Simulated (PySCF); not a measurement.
Gas-phase reaction: SnO + CO → SnO2 + C

Energies from PySCF (xtb for GFN2), thermal terms from the rigid-rotor harmonic-oscillator model, ideal gas at 1 bar. † marks an energy on the PBE0/def2-TZVP geometry and frequencies; other levels use their own. MP2 freezes the core. Open shells (unrestricted): C (multiplicity 3); the rest are closed-shell singlets. GFN2 has no spin-polarisation term. Spin-orbit splitting is ignored; it lowers the true energy and changes the entropy of C. B3LYP is the form with VWN-RPA correlation. Sn: scalar-relativistic def2 core potential, no spin-orbit coupling. SnO2: computed as isolated molecules; such fragments, hydroxides, amides, oligomers or adducts are transient or little studied in the gas. MP2 isn't extrapolated to the basis-set limit.

| level | ΔH°(298 K), kJ |
|---|---|
| B3LYP/def2-TZVP† | ___ |
| GFN2-xTB | ___ |
| HF/def2-TZVP† | 754 |
| MP2/def2-TZVPP† | 839 |
| PBE0/def2-QZVP† | 826 |
| ωB97M-V/def2-TZVP† | ___ |

**Question.** Fill in the missing entries.

**Answer.** 
- B3LYP/def2-TZVP†, ΔH°(298 K), kJ: 835
- GFN2-xTB, ΔH°(298 K), kJ: 904
- ωB97M-V/def2-TZVP†, ΔH°(298 K), kJ: 855
